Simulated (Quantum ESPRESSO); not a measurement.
Electric field gradients in KRb₂BiF₆

```yaml
crystal:
  lattice:
    - [0.00000, 4.81468, 4.81468]
    - [4.81468, 0.00000, 4.81468]
    - [4.81468, 4.81468, 0.00000]
  atoms:
    - { symbol: K, position: [0.50000, 0.50000, 0.50000] }
    - { symbol: Rb, position: [0.75000, 0.75000, 0.75000] }
    - { symbol: Rb, position: [0.25000, 0.25000, 0.25000] }
    - { symbol: Bi, position: [0.00000, 0.00000, 0.00000] }
    - { symbol: F, position: [0.23568, 0.76432, 0.76432] }
    - { symbol: F, position: [0.76432, 0.23568, 0.23568] }
    - { symbol: F, position: [0.76432, 0.23568, 0.76432] }
    - { symbol: F, position: [0.23568, 0.76432, 0.23568] }
    - { symbol: F, position: [0.76432, 0.76432, 0.23568] }
    - { symbol: F, position: [0.23568, 0.23568, 0.76432] }
```
Geometry: a computed entry of the Materials Project; it was not checked against measured cells. It is KRb2BiF6 in Fm-3m; whether this form has been observed was not checked. Stability against distortions was not tested.

Convention: |Vzz| is the largest principal value, η_Q = (Vxx − Vyy)/Vzz, |C_Q| = |eQVzz/h|. Cores are frozen. Against all-electron runs on small test molecules, this scheme's |Vzz| missed by −6 to +4 % (−29 % in KF) on F.

Quadrupole moments taken as inputs (sizes, barn, from the tables of PySCF and pymatgen): ³⁹K 0.0585, ⁸⁵Rb 0.276, ²⁰⁹Bi 0.516.

Task: What do the calculations give at each independent site (field gradients by the PAW reconstruction of the field gradient on a scalar-relativistic PBE ground state (a modified build of Quantum ESPRESSO, JTH datasets), 22.5 Ha, k-mesh 4×4×4 through Γ)?

Result: 
```
site                         site symmetry  Vzz (a.u.)   η_Q  ∣C_Q∣ (MHz)
---------------------------  -------------  ----------  ----  -----------
K (atom 1)                            m-3m           0     –      0 (³⁹K)
Rb (atoms 2, 3)                       -43m           0     –     0 (⁸⁵Rb)
Bi (atom 4)                           m-3m           0     –    0 (²⁰⁹Bi)
F (atoms 5, 6, 7, 8, 9, 10)            4mm       0.381  0.00            –
```
